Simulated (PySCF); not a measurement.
Gas-phase reaction: 4 SiH₃ + C₄H₈ (cis-2-butene) → 4 CH₃SiH₂

Computed with PySCF and rigid-rotor harmonic-oscillator thermochemistry at 1 bar. S°(298 K) at PBE0/def2-TZVP differs from the NASA 1993 table for C₄H₈ (cis-2-butene) (-6 J/mol/K); whether the harmonic model or the table's entry is off was not settled. † marks an energy on the PBE0/def2-TZVP geometry and frequencies; other levels use their own. Open shells (unrestricted): SiH₃ (multiplicity 2), CH₃SiH₂ (multiplicity 2); the rest are closed-shell singlets. B3LYP is the form with VWN-RPA correlation. CH₃SiH₂: computed as isolated molecules; such fragments, hydroxides, amides, oligomers or adducts are transient or little studied in the gas. The harmonic model lacks anharmonicity and excited electronic states, which grow with temperature; levels with a mode under 35 cm⁻¹ are left out. Internal rotation in C₄H₈ (cis-2-butene), CH₃SiH₂ is treated as a harmonic vibration of one conformer, which makes the entropy rough.

ΔH° and ΔS° at 298 K: B3LYP/def2-TZVP† -193 kJ, -92 J/K; M06-2X/def2-TZVP† -219 kJ, -92 J/K; PBE/def2-SVP -196 kJ, -91 J/K; LDA/def2-TZVP† -239 kJ, -92 J/K.

**Question.** With the heat capacities included, give log10 K (1 bar) at 1000, 1400, 1600, 1800, 2500 K from B3LYP/def2-TZVP†, M06-2X/def2-TZVP†, PBE/def2-SVP, LDA/def2-TZVP†.

**Answer.** 
```json
[
 {"T (K)": "1000", "B3LYP/def2-TZVP†": "5.6", "M06-2X/def2-TZVP†": "6.9", "PBE/def2-SVP": "5.8", "LDA/def2-TZVP†": "7.9"},
 {"T (K)": "1400", "B3LYP/def2-TZVP†": "2.8", "M06-2X/def2-TZVP†": "3.7", "PBE/def2-SVP": "3.0", "LDA/def2-TZVP†": "4.5"},
 {"T (K)": "1600", "B3LYP/def2-TZVP†": "2.0", "M06-2X/def2-TZVP†": "2.8", "PBE/def2-SVP": "2.1", "LDA/def2-TZVP†": "3.4"},
 {"T (K)": "1800", "B3LYP/def2-TZVP†": "1.3", "M06-2X/def2-TZVP†": "2.0", "PBE/def2-SVP": "1.5", "LDA/def2-TZVP†": "2.6"},
 {"T (K)": "2500", "B3LYP/def2-TZVP†": "-0.1", "M06-2X/def2-TZVP†": "0.4", "PBE/def2-SVP": "0.0", "LDA/def2-TZVP†": "0.8"}
]
```
